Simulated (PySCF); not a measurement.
Ligand exchange on a metal centre used in film growth or etching (Ti Br-H). Isolated molecules, 0 K electronic values unless said otherwise.

The LUMO from two functionals at the same geometries (TPSS-D3(BJ)/def2-SVP), both in PySCF: PBE-D3(BJ)/def2-TZVP and B3LYP-D3(BJ)/def2-TZVP. B3LYP has the VWN-RPA correlation part, as in Gaussian. 

```tsv
species	B3LYP-D3(BJ)/def2-TZVP (eV)
0 of 4 Br replaced by H	-3.98
1 of 4 Br replaced by H	-3.76
2 of 4 Br replaced by H	-3.67
3 of 4 Br replaced by H	-3.42
4 of 4 Br replaced by H ([Ti(H)4])	-3.23
```

Problem. What does PBE-D3(BJ)/def2-TZVP give for each?

Solution. 
- 0 of 4 Br replaced by H: -4.53
- 1 of 4 Br replaced by H: -4.47
- 2 of 4 Br replaced by H: -4.51
- 3 of 4 Br replaced by H: -4.35
- 4 of 4 Br replaced by H ([Ti(H)4]): -4.31
Over these rows, drawn at random from the members with no instability flagged (it was tested for open shells, ions and some series alone), PBE minus B3LYP-D3(BJ): mean -0.82 eV, from -1.08 eV to -0.56 eV.
